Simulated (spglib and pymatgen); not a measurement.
Space group P2₁/c (No. 14); a = 6.355 Å, b = 8.174 Å, c = 9.011 Å, α = 90.00°, β = 134.53°, γ = 90.00°

```csv
atom,site,symmetry,x,y,z
B,4e,1,0.2148,0.1333,0.1593
Pd,4e,1,0.2011,0.3833,0.1508
Pd,4e,1,0.2030,0.8735,0.1514
Pd,4e,1,0.3867,0.6249,0.0400
Pd,4e,1,0.4077,0.1262,0.0484
Pd,4e,1,0.0015,0.6259,0.2460
```

Question: List the spots of the zero-order Laue zone for the beam along [112].

Answer: one of each Friedel pair, out to 0.70 1/Å (kinematic intensities, thin crystal, no double diffraction; above 0.5 % of the strongest):

```tsv
hkl	g (1/Å)	d (Å)	I (%)
1 -3 1	0.506	1.977	0.6
3 1 -2	0.511	1.956	0.8
3 -1 -1	0.577	1.732	0.6
4 0 -2	0.701	1.427	100
```

Structure: Materials Project mp-1190529, relaxed with DFT. Analysis: spglib and pymatgen, 0.01 Å.
